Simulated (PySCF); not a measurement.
Gas-phase reaction: 2 Al2H6 + 2 AlCl2 + Cl2 ⇌ 6 AlH2Cl

Computed with PySCF and rigid-rotor harmonic-oscillator thermochemistry at 1 bar. † marks an energy on the PBE0/def2-TZVP geometry and frequencies; other levels use their own. 6-31G* has spherical d functions here. Open shells (unrestricted): AlCl2 (multiplicity 2); the rest are closed-shell singlets. B3LYP is the form with VWN-RPA correlation. Al2H6, AlH2Cl: computed as isolated molecules; such fragments, hydroxides, amides, oligomers or adducts are transient or little studied in the gas.

B3LYP/def2-TZVP† gives ΔH°(298 K) = -487 kJ.

**Question.** What do r2SCAN/def2-TZVP†, B3LYP/6-31G*, PBE0/def2-SVP† give?

**Answer.** r2SCAN/def2-TZVP†: -438 kJ; B3LYP/6-31G*: -500 kJ; PBE0/def2-SVP†: -475 kJ. For scale, ΔH°(298 K) is -487 kJ at this level, -500 kJ at ωB97M-V/def2-TZVP†, and runs from -546 to -389 kJ over the 19 levels computed.
